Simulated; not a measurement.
# Amorphous C: valence band and core levels, part 4 of 6

Wanted: XPS lines and valence band of amorphous C, from a random start taken through short hot and cool dynamics.

DFT, PBE, plane-wave PAW, default files, scalar-relativistic.

So far. Step 4 (Dynamics at 300 K): Beyond half the shortest lattice vector, 3.1 Å, g(r) counts periodic images.

**5. Relaxation**

The free atoms are relaxed at fixed cell.

The quenched cell is relaxed to a local minimum.

The input, input.yaml:

```yaml
crystal:
  lattice:
    - [6.1281413518, 0.0, 0.0]
    - [0.0, 6.1281413518, 0.0]
    - [0.0, 0.0, 6.1281413518]
  atoms:
    - { symbol: C, position: [0.6196179088, 1.0775687274, 0.0161929869] }
    - { symbol: C, position: [1.0210396107, 0.6333622065, 0.2418355673] }
    - { symbol: C, position: [0.3352461798, 0.9589228242, 0.2908372094] }
    - { symbol: C, position: [0.4433578824, 0.9343970783, 0.0779541893] }
    - { symbol: C, position: [0.7976495519, 0.4879159044, -0.0343408882] }
    - { symbol: C, position: [0.3502291988, 0.2482344038, 0.5815926065] }
    - { symbol: C, position: [0.4131719368, 0.6314460638, 0.7669945536] }
    - { symbol: C, position: [0.4831207535, 0.39613751, 0.7198109745] }
    - { symbol: C, position: [0.6817130562, 0.0706153317, 0.5106074238] }
    - { symbol: C, position: [0.9652025954, 0.8134511259, 0.6806337369] }
    - { symbol: C, position: [0.2253464143, 0.7298507811, 0.3746964389] }
    - { symbol: C, position: [0.1999545759, 0.6809632691, 0.6251699654] }
    - { symbol: C, position: [0.7479769701, 0.1332486611, 0.7234641511] }
    - { symbol: C, position: [0.6248527086, 0.5631567937, 0.6064733107] }
    - { symbol: C, position: [1.0383945857, 1.118189606, 0.3735159132] }
    - { symbol: C, position: [0.4576899311, 0.0808684279, 0.4635886869] }
    - { symbol: C, position: [0.8602771992, 1.0061425924, 0.0485070323] }
    - { symbol: C, position: [0.8886181236, -0.0103819405, 0.818376788] }
    - { symbol: C, position: [0.3990225982, 0.5882492123, 0.2767163767] }
    - { symbol: C, position: [0.9727164887, 0.4266052651, 0.1061292376] }
    - { symbol: C, position: [0.8582156856, 0.8134166385, 0.2095789339] }
    - { symbol: C, position: [0.4642161758, 0.7068361451, 0.0333468138] }
    - { symbol: C, position: [0.699745392, 0.6425272885, 0.1194455641] }
    - { symbol: C, position: [0.8829694065, 0.9370447598, 0.4356932045] }
    - { symbol: C, position: [0.5999537457, 0.5407811806, 0.3560032781] }
    - { symbol: C, position: [0.8569166384, 0.5888520876, -0.288430264] }
    - { symbol: C, position: [0.6435047489, 0.2892208549, -0.1249456656] }
    - { symbol: C, position: [1.0481072732, 0.4777453047, 0.6061194118] }
    - { symbol: C, position: [0.9751675698, 0.2192321703, 0.1692205773] }
    - { symbol: C, position: [1.1278686616, 0.2734021652, 0.5299130886] }
kpoints:
  mp_grid: { grid: [2, 2, 2] }
scf:
  occupations: { method: fermi_dirac, width: 0.03 }
  n_extra_bands: 23
hamiltonian:
  xc: pbe
  pseudopotentials: { kind: paw }
output:
  forces: true
relax:
  f_tol: 0.05
  max_steps: 60
```

On the command line:

```sh
dft run input.yaml --threads 8 --pin off --max-ram 40960MiB --backend cuda --events-out ev --progress --plain --runs-dir out
```

Numbers of over 12 decimals in the logs are rounded to 6 here.

What it wrote:

```text
[...]
Crystal: 30 atoms, lattice volume = 230.137 Å³
Basis set: ecut = 420 eV, 4457 PW (Γ), exchange–correlation on 90×90×90 points (8 copies of the dense FFT grid, shifted against one another)
Bands: 83, of which v1, the nominal top of the filled ones, is band 60 counted from 1 (59 counted from 0)
Symmetry: 1 space group operations
[...]
k-points: 8
[...]
SCF iter   1: F=—  HF=-7501.431588 eV  |F-HF|=—  |Δ(HF+E_count)|=         —  Δρ=1.72e-2  dr2=1.03e0  ethr=1.77e-3  ⟨swp⟩=6.2  Hψ=2988  notcnv=0  defer=59
[...]
SCF iter   2: F=—  HF=-7501.234332 eV  |F-HF|=—  |Δ(HF+E_count)|=   1.97e-1  Δρ=7.47e-3  dr2=9.64e-2  ethr=8.60e-4  ⟨swp⟩=2.8  Hψ=1146  notcnv=0  defer=132
[...]
SCF 1 converged in 7 iterations: F = -7501.217293 eV  dr2 = 3.46e-6
[...]
relax step   1: F+E_penalty+E_count = -7501.21729295 eV  Δ(F+E_penalty+E_count) = +0.000e0 eV  max|allowed force component| = 5.106e0 eV/Å  Δτ_max = 0.0000 Å  (7 SCF iters, dr2 threshold 6.25e-5 eV, accepted)
[...]
SCF 2 converged in 6 iterations: F = -7503.154261 eV  dr2 = 2.17e-5
[...]
relax step   2: F+E_penalty+E_count = -7503.15426147 eV  Δ(F+E_penalty+E_count) = -1.937e0 eV  max|allowed force component| = 2.149e0 eV/Å  Δτ_max = 0.1372 Å  (6 SCF iters, dr2 threshold 1.00e-4 eV, accepted)
[...]
SCF 3 converged in 7 iterations: F = -7504.126992 eV  dr2 = 9.92e-6
[...]
relax step   3: F+E_penalty+E_count = -7504.12699166 eV  Δ(F+E_penalty+E_count) = -9.727e-1 eV  max|allowed force component| = 2.021e0 eV/Å  Δτ_max = 0.2000 Å  (7 SCF iters, dr2 threshold 1.00e-4 eV, accepted)
[...]
relax step   4: F+E_penalty+E_count = -7504.39551885 eV  Δ(F+E_penalty+E_count) = -2.685e-1 eV  max|allowed force component| = 8.962e-1 eV/Å  Δτ_max = 0.0677 Å  (6 SCF iters, dr2 threshold 1.00e-4 eV, accepted)
[...]
relax step   5: F+E_penalty+E_count = -7504.51606535 eV  Δ(F+E_penalty+E_count) = -1.205e-1 eV  max|allowed force component| = 5.018e-1 eV/Å  Δτ_max = 0.0285 Å  (5 SCF iters, dr2 threshold 1.00e-4 eV, accepted)
[...]
relax step   6: F+E_penalty+E_count = -7504.56567341 eV  Δ(F+E_penalty+E_count) = -4.961e-2 eV  max|allowed force component| = 4.110e-1 eV/Å  Δτ_max = 0.0442 Å  (5 SCF iters, dr2 threshold 4.95e-5 eV, accepted)
[...]
relax step   7: F+E_penalty+E_count = -7504.58348369 eV  Δ(F+E_penalty+E_count) = -1.781e-2 eV  max|allowed force component| = 2.034e-1 eV/Å  Δτ_max = 0.0389 Å  (5 SCF iters, dr2 threshold 5.30e-5 eV, accepted)
[...]
relax step   8: F+E_penalty+E_count = -7504.58694679 eV  Δ(F+E_penalty+E_count) = -3.463e-3 eV  max|allowed force component| = 9.644e-2 eV/Å  Δτ_max = 0.0062 Å  (4 SCF iters, dr2 threshold 1.01e-5 eV, accepted)
[...]
relax step   9: F+E_penalty+E_count = -7504.58759306 eV  Δ(F+E_penalty+E_count) = -6.463e-4 eV  max|allowed force component| = 7.318e-2 eV/Å  Δτ_max = 0.0029 Å  (6 SCF iters, accepted)
[...]
SCF 10 converged in 5 iterations: F = -7504.587766 eV  dr2 = 4.61e-8
relax step  10: F+E_penalty+E_count = -7504.58776601 eV  Δ(F+E_penalty+E_count) = -1.730e-4 eV  max|allowed force component| = 1.204e-2 eV/Å  Δτ_max = 0.0015 Å  (5 SCF iters, accepted)
SCF converged after 5 iterations
[...]
E_local      = -3845.684397  (includes V_loc(G=0)·N_el)
  E_nonlocal   = 801.884545
  E_hartree    = 1165.551440
  E_xc         = -1432.847778
  E_vxc        = -1775.306585  (∫ρ·V_xc dr)
  E_paw        = -2971.230883  (= ΣΔE_a)
  E_vpaw       = -192.948169  (= ΣTr[D̂ρ^β])
  E_aug_tail   = 0.000232  (compensation charges beyond the density's cutoff)
  E_ewald      = -3908.621502
  E_smearing   = -0.000011  (= −TS)
  E_closure    = -0.000000  (closes the sum)
  Σ components = -7504.587766   (vs F -7504.587766, Δ=0.00e0)
--- Forces (eV/Å), atoms counted from 1 ---
  atom   1  C      0.00673215     0.00449051    -0.00339104
  atom   2  C      0.00180906    -0.00156632     0.00310014
  atom   3  C     -0.00013402    -0.00041695     0.00433815
  atom   4  C     -0.00552287    -0.00467995     0.00092797
  atom   5  C      0.00215604     0.00236120    -0.00296004
  atom   6  C      0.00746462     0.00102909     0.00308768
  atom   7  C      0.00116589     0.00003881     0.00341107
  atom   8  C      0.00164931    -0.00250624    -0.00319937
  atom   9  C     -0.00550885     0.00179746    -0.00151517
  atom  10  C      0.00147778     0.00470158     0.00170273
  atom  11  C     -0.00258949     0.00163827     0.00059686
  atom  12  C     -0.00035846     0.00373742    -0.00254654
  atom  13  C     -0.00119698    -0.00273894     0.00343242
  atom  14  C     -0.00357945    -0.00375692    -0.00232979
  atom  15  C     -0.00220394    -0.00045457     0.00585695
  atom  16  C      0.00543955     0.00335601     0.00123388
  atom  17  C      0.00118557    -0.00274731    -0.00358725
  atom  18  C     -0.00143387     0.00106730     0.00150764
  atom  19  C      0.00496874    -0.00113200     0.00006125
  atom  20  C     -0.00474429     0.01203706    -0.00488665
  atom  21  C      0.00023610     0.00198440    -0.00225528
  atom  22  C     -0.00368369    -0.00271612    -0.00471361
  atom  23  C      0.00335063    -0.00187643     0.00260419
  atom  24  C      0.00031257    -0.00232655    -0.00178080
  atom  25  C     -0.00478797    -0.00258043     0.00144754
  atom  26  C     -0.00235896     0.00168689     0.00439987
  atom  27  C     -0.00090166     0.00127416    -0.00050832
  atom  28  C      0.00029361     0.00459319    -0.00232507
  atom  29  C      0.00111592    -0.00960247     0.00138549
  atom  30  C     -0.00028236    -0.00666172    -0.00317587
  max |Σ_I F_I| component: 8.10e-5 eV/Å
--- Relaxed structure (10 steps of the walk, 10 accepted, 0 SCFs on fresh bases) ---
  F+E_penalty+E_count = -7504.58776601 eV   max|allowed force component| = 1.204e-2 eV/Å
  atoms:
    - { symbol: C, position: [0.618324, 1.092446, 0.043298] }
    - { symbol: C, position: [1.028557, 0.609742, 0.279626] }
    - { symbol: C, position: [0.296323, 0.975313, 0.312393] }
    - { symbol: C, position: [0.437035, 0.960081, 0.091550] }
    - { symbol: C, position: [0.811022, 0.481892, -0.049796] }
    - { symbol: C, position: [0.343667, 0.243569, 0.603522] }
    - { symbol: C, position: [0.405361, 0.630503, 0.766675] }
    - { symbol: C, position: [0.474585, 0.395745, 0.737270] }
    - { symbol: C, position: [0.679201, 0.059522, 0.516626] }
    - { symbol: C, position: [0.960483, 0.813110, 0.659729] }
    - { symbol: C, position: [0.236946, 0.730147, 0.366594] }
    - { symbol: C, position: [0.191924, 0.684555, 0.611520] }
    - { symbol: C, position: [0.758115, 0.134543, 0.724641] }
    - { symbol: C, position: [0.611198, 0.561299, 0.598692] }
    - { symbol: C, position: [1.074355, 1.105885, 0.365594] }
    - { symbol: C, position: [0.456261, 0.074936, 0.482100] }
    - { symbol: C, position: [0.868503, 1.005554, 0.054420] }
    - { symbol: C, position: [0.899464, -0.012764, 0.814844] }
    - { symbol: C, position: [0.401664, 0.613293, 0.252215] }
    - { symbol: C, position: [0.987194, 0.413881, 0.110352] }
    - { symbol: C, position: [0.864586, 0.797700, 0.215994] }
    - { symbol: C, position: [0.470851, 0.720139, 0.035689] }
    - { symbol: C, position: [0.694705, 0.640605, 0.122790] }
    - { symbol: C, position: [0.875801, 0.930327, 0.436271] }
    - { symbol: C, position: [0.588683, 0.549272, 0.344208] }
    - { symbol: C, position: [0.841090, 0.584826, -0.304396] }
    - { symbol: C, position: [0.649540, 0.289814, -0.114749] }
    - { symbol: C, position: [1.031903, 0.495906, 0.546275] }
    - { symbol: C, position: [0.988146, 0.197287, 0.163085] }
    - { symbol: C, position: [1.136377, 0.278875, 0.527671] }
```

The job ended after 2.8 s (1 × NVIDIA GB200 with 8 threads of Arm Neoverse V2, shared host; peak memory 1.1 GiB).

Step by step:

| step | energy less that of the first step (eV) | largest force component (eV/Å) |
| --- | --- | --- |
| 1 | 0.0000 | 5.1063 |
| 2 | -1.9370 | 2.1490 |
| 3 | -2.9097 | 2.0212 |
| 4 | -3.1782 | 0.8962 |
| 5 | -3.2988 | 0.5018 |
| 6 | -3.3484 | 0.4110 |
| 7 | -3.3662 | 0.2034 |
| 8 | -3.3697 | 0.0964 |
| 9 | -3.3703 | 0.0732 |
| 10 | -3.3705 | 0.0120 |

The atoms that moved most (Å):

| atom | dx | dy | dz | length |
| --- | --- | --- | --- | --- |
| C28 | -0.099 | 0.111 | -0.367 | 0.396 |
| C3 | -0.239 | 0.100 | 0.132 | 0.291 |
| C2 | 0.046 | -0.145 | 0.232 | 0.277 |
| C15 | 0.220 | -0.075 | -0.049 | 0.238 |
| C19 | 0.016 | 0.153 | -0.150 | 0.215 |
| C1 | -0.008 | 0.091 | 0.166 | 0.190 |
| C4 | -0.039 | 0.157 | 0.083 | 0.182 |
| C29 | 0.080 | -0.134 | -0.038 | 0.161 |

This step gave:

| Item | Value |
| --- | --- |
| free energy | -7504.5878 eV |
| Fermi energy | 9.257 eV |
| gap by band count | 0.5875 eV |

The relaxation ends 112 meV an atom lower, with a largest force component of 0.012 eV/Å.

(Part 4 of 6 ends here.)

[Logs are printed without paths, hosts, clocks, repeated set-up lines and the standing remarks that a program may print on its own settings, such as how far it seeks lower states.]

[Hosts, paths, dates, database ids (printed as entryN), source tags and the programs' standing remarks are cut or masked in the printed files.]

[Maps of the electrostatic potential energy from the program leave out the sawtooth potential of an applied field or a dipole correction, so their vacuum need not be flat; work functions include it.]
